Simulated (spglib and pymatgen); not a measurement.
Cs₄Sb₂O₅: one structure

```
CELL_PARAMETERS angstrom
      5.34055    -3.48048     0.00000
      5.34055     3.48048     0.00000
     -1.29024     0.00000     8.06038
ATOMIC_POSITIONS crystal
  Cs 0.00472 0.00472 0.00807
  Cs 0.99713 0.99713 0.49861
  Cs 0.66033 0.66033 0.14909
  Cs 0.32971 0.32971 0.84733
  Sb 0.65129 0.65129 0.67643
  Sb 0.35566 0.35566 0.33546
  O  0.79868 0.37192 0.78479
  O  0.37192 0.79868 0.78479
  O  0.16404 0.58878 0.19268
  O  0.58878 0.16404 0.19268
  O  0.53464 0.53464 0.45879
```

Q: Compute the reciprocal basis b1, b2, b3 (a_i·b_j = 2π δ_ij).

A: rows in 1/Å:
```
 0.5883  -0.9026   0.0942
 0.5883   0.9026   0.0942
 0.0000   0.0000   0.7795
```

Zone volume 0.8278 Å⁻³.

Q: Reduce the Γ-centred 8×8×6 Monkhorst–Pack mesh by symmetry and time reversal: how many points are left?

A: 114 of 384.

The structure is the DFT-relaxed one (GGA, GGA+U or r2SCAN) of Materials Project entry mp-553374. (spglib and pymatgen; tolerance 0.01 Å.)
